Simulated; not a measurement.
Output of an unnamed-code run (abridged):

```
WARN dft: RAYON_NUM_THREADS=1 ignored (pool sized by the plan → 1); use --threads N
Pseudopotentials: kind: paw
Pseudopotential: Nb, paw, valence charge 13
Crystal: 1 atoms, lattice volume = 18.239 Å³
Basis set: ecut = 420 eV, 369 PW (Γ), exchange–correlation on 40×40×40 points (8 copies of the dense FFT grid, shifted against one another)
Bands: 11, of which v1, the nominal top of the filled ones, is band 7 counted from 1 (6 counted from 0)
Symmetry: 48 space group operations
Space group: Im-3m (ITA 229), of the structure as read, at distance tolerance 2.6e-5 Å
k-points: 104 of 2744
Initial density: superposition of atomic densities (chi_scale 0.1, normalization cell)
Initial wavefunctions: pseudopotential atomic-orbital guess
Eigensolver: davidson
Functional: x = pbe(κ = 0.804, μ = 0.2195149727645171), c = pbe(β = 0.06672455060314922)
SCF iter   1: F=—  HF=-4552.797146 eV  |F-HF|=—  |Δ(HF+E_count)|=         —  Δρ=7.79e-2  dr2=1.26e0  ethr=3.10e-3  ⟨swp⟩=5.0  Hψ=6201  notcnv=0
all-band conjugate gradients solve this SCF's bands
preconditioner: auto → none
SCF iter   2: F=—  HF=-4552.342855 eV  |F-HF|=—  |Δ(HF+E_count)|=   4.54e-1  Δρ=2.52e-2  dr2=5.15e-2  ethr=3.10e-3  ⟨swp⟩=2.4  Hψ=3009  notcnv=0  defer=7
SCF iter   3: F=—  HF=-4552.337694 eV  |F-HF|=—  |Δ(HF+E_count)|=   5.16e-3  Δρ=9.72e-3  dr2=6.43e-3  ethr=3.96e-4  ⟨swp⟩=1.5  Hψ=1217  notcnv=0  defer=7
SCF iter   4: F=—  HF=-4552.337750 eV  |F-HF|=—  |Δ(HF+E_count)|=   5.67e-5  Δρ=4.59e-4  dr2=1.14e-5  ethr=4.94e-5  ⟨swp⟩=1.2  Hψ=1239  notcnv=0  defer=7
SCF iter   5: F=—  HF=-4552.337777 eV  |F-HF|=—  |Δ(HF+E_count)|=   2.66e-5  Δρ=7.37e-5  dr2=1.95e-7  ethr=8.79e-8  ⟨swp⟩=2.0  Hψ=1729  notcnv=0  defer=7
SCF iter   6: F=-4552.337777 eV  HF=-4552.337777 eV  |F-HF|=2.95e-9  |Δ(HF+E_count)|=   5.76e-9  Δρ=9.96e-6  dr2=6.28e-9  ethr=7.69e-10  ⟨swp⟩=5.2  Hψ=4893  notcnv=0
SCF 1 converged in 6 iterations: F = -4552.337777 eV  dr2 = 6.28e-9
SCF converged after 6 iterations
Free energy (F): -4552.337777 eV
Harris-Foulkes:  -4552.337777 eV  (|F-HF|=2.95e-9)
Internal energy: -4552.286342 eV  (E = F + TS)
E sigma→0 (E₀):  -4552.312059 eV
Entropy (-TS):   -0.051435 eV (-51.435 meV/atom)
Fermi energy:    17.557026 eV
--- Per-component energies (eV) ---
  E_band       = -70.549567
  E_kinetic    = 373.046248
  E_local      = -654.191854  (includes V_loc(G=0)·N_el)
  E_nonlocal   = 94.876216
  E_hartree    = 217.059566
  E_xc         = -165.716349
  E_vxc        = -200.636618  (∫ρ·V_xc dr)
  E_paw        = -3082.184497  (= ΣΔE_a)
  E_vpaw       = -117.763673  (= ΣTr[D̂ρ^β])
  E_aug_tail   = 0.000039  (compensation charges beyond the density's cutoff)
  E_ewald      = -1335.175710
  E_smearing   = -0.051435  (= −TS)
  E_closure    = -0.000000  (closes the sum)
  Σ components = -4552.337777   (vs F -4552.337777, Δ=0.00e0)
--- Forces (eV/Å), atoms counted from 1 ---
  atom   1  Nb    -0.00000000     0.00000000     0.00000000
  max |Σ_I F_I| component: 3.95e-32 eV/Å
--- Stress (GPa, compression-positive) ---
       -0.537009       0.000000       0.000000
        0.000000      -0.537009      -0.000000
        0.000000      -0.000000      -0.537009
  P = ⅓ Tr σ = -0.5370 GPa (-5.370 kbar)
  The stress holds the Pulay correction. Without it, at fixed plane waves, as pw.x and ABINIT print it: P = -0.5583 GPa
--- Band table (eV; the first three rows and the last of 104) ---
  k-point 0: bands = ["-36.8224", "-12.1574", "-12.1574", "-12.1574", "11.6487", "17.9011", "17.9011", "17.9011", "20.7692", "20.7692", "31.6395"]
  k-point 1: bands = ["-36.8110", "-12.2270", "-12.1786", "-12.1579", "11.8554", "17.7744", "17.8699", "18.0995", "20.5791", "20.7703", "31.8057"]
  k-point 2: bands = ["-36.7790", "-12.4189", "-12.2376", "-12.1595", "12.4290", "17.4411", "17.7251", "18.6822", "20.2589", "20.7892", "32.1414"]
  k-point 103: bands = ["-36.4232", "-13.0526", "-13.0526", "-13.0526", "13.8820", "13.8820", "23.0523", "23.0523", "23.0523", "26.4984", "26.4984"]
```

The structure:

```xyz
1
Lattice="-1.6583 1.6583 1.6583 1.6583 -1.6583 1.6583 1.6583 1.6583 -1.6583" Properties=species:S:1:pos:R:3 pbc="T T T"
Nb     0.0000     0.0000     0.0000
```

**Question.** Reconstruct the input of this run.

**Answer.** Other spellings and defaults could give the same log, and not every line can be read from it. The input that was run (DFT, PBE, plane waves, PAW files):

Input for the unnamed code:
```yaml
crystal:
  lattice:
    - [-1.658250, 1.658250, 1.658250]
    - [1.658250, -1.658250, 1.658250]
    - [1.658250, 1.658250, -1.658250]
  atoms:
    - { symbol: Nb, position: [0.000000, 0.000000, 0.000000] }
basis:
  ecutwfc: 420.0
kpoints:
  mp_grid: { grid: [14, 14, 14] }
hamiltonian:
  xc: pbe
  pseudopotentials: { paw: { folder: ./paw }, kind: paw }
scf:
  occupations: { method: fermi_dirac, width: 0.1 }
output:
  forces: true
  eigenvalues: true
  stress: true
```

The starting cell has typed, rounded lattice constants, without a prior relaxation at this level. Its lattice was rescaled by up to half a per cent. Spin polarisation is off. The unnamed code's pressure includes its estimate of the finite-basis (Pulay) stress.

The unnamed code is a first-principles code.
